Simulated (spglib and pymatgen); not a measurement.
CrCu(PS3)2 in P2₁/c

Space group P2₁/c (No. 14); a = 5.9854 Å, b = 10.3780 Å, c = 14.5304 Å, α = γ = 90.00°, β = 105.07°

```tsv
atom	site	symmetry	x	y	z
Cr	4e	1	0.7480	0.4191	0.2513
Cu	4e	1	0.1847	0.2524	0.1497
P	4e	1	0.6929	0.0832	0.1701
P	4e	1	0.2104	0.5889	0.1742
S	4e	1	0.4868	0.0710	0.3617
S	4e	1	0.0376	0.7565	0.1381
S	4e	1	0.0176	0.9338	0.3652
S	4e	1	0.5138	0.4276	0.3665
S	4e	1	0.0016	0.0639	0.1305
S	4e	1	0.5418	0.2631	0.1303
```

### Question
Generate every atomic position in the conventional cell.

### Answer
40 atoms, in fractional coordinates:

```tsv
atom	x	y	z
Cr	0.2520	0.5809	0.7487
Cr	0.2520	0.9191	0.2487
Cr	0.7480	0.0809	0.7513
Cr	0.7480	0.4191	0.2513
Cu	0.1847	0.2476	0.6497
Cu	0.1847	0.2524	0.1497
Cu	0.8153	0.7476	0.8503
Cu	0.8153	0.7524	0.3503
P	0.3071	0.5832	0.3299
P	0.3071	0.9168	0.8299
P	0.6929	0.0832	0.1701
P	0.6929	0.4168	0.6701
P	0.2104	0.5889	0.1742
P	0.2104	0.9111	0.6742
P	0.7896	0.0889	0.3258
P	0.7896	0.4111	0.8258
S	0.4868	0.0710	0.3617
S	0.4868	0.4290	0.8617
S	0.5132	0.5710	0.1383
S	0.5132	0.9290	0.6383
S	0.0376	0.7435	0.6381
S	0.0376	0.7565	0.1381
S	0.9624	0.2435	0.8619
S	0.9624	0.2565	0.3619
S	0.0176	0.5662	0.8652
S	0.0176	0.9338	0.3652
S	0.9824	0.0662	0.6348
S	0.9824	0.4338	0.1348
S	0.4862	0.5724	0.6335
S	0.4862	0.9276	0.1335
S	0.5138	0.0724	0.8665
S	0.5138	0.4276	0.3665
S	0.0016	0.0639	0.1305
S	0.0016	0.4361	0.6305
S	0.9984	0.5639	0.3695
S	0.9984	0.9361	0.8695
S	0.4582	0.7369	0.8697
S	0.4582	0.7631	0.3697
S	0.5418	0.2369	0.6303
S	0.5418	0.2631	0.1303
```

Coordinates from mp-572465 of the Materials Project (computed, not measured). Analysis: spglib and pymatgen, 0.01 Å.
